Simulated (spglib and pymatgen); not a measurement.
The cell below is in an arbitrary setting: basis, origin, orientation and order of atoms are not standard.

```xyz
12
Lattice="-3.0066 5.2076 9.0632 -3.0066 5.2076 0.0000 -6.0132 0.0000 0.0000" Properties=species:S:1:pos:R:3 pbc="T T T"
Ag    -5.7170     6.5902     9.0266
Ag   -10.2475     9.1583     9.0266
Ag    -7.2409     7.4700     4.4950
Ag    -5.7170     4.8305     4.4950
Ag    -8.7648     6.5902     9.0266
Ag    -8.7648     4.8305     4.4950
Ca   -10.2476     7.4462     6.2237
Ca    -4.2343     3.9744     1.6921
Ca    -7.2409     9.1820     7.2979
Ca    -7.2410     2.2386     2.7663
Mg    -7.2409     5.7103     2.2292
Mg    -7.2409     5.7103     6.7608
```

Q: What is the symmetry of this crystal? Give space group, standard cell and sites.

A: Hexagonal, point group 6/mmm, Pearson symbol hP12; the primitive cell holds 12 atoms. Sites, in one of the equivalent choices of origin:

Space group P6₃/mmc (No. 194); a = b = 6.013 Å, c = 9.063 Å, α = β = 90.00°, γ = 120.00°

```csv
atom,site,symmetry,x,y,z
Ca,4f,3m.,0.3333,0.6667,0.0593
Mg,2a,-3m.,0.0000,0.0000,0.0000
Ag,6h,mm2,0.3379,0.1689,0.2500
```

The structure is the DFT-relaxed one (GGA, GGA+U or r2SCAN) of Materials Project entry mp-1227417. Analysis: spglib and pymatgen, 0.01 Å.
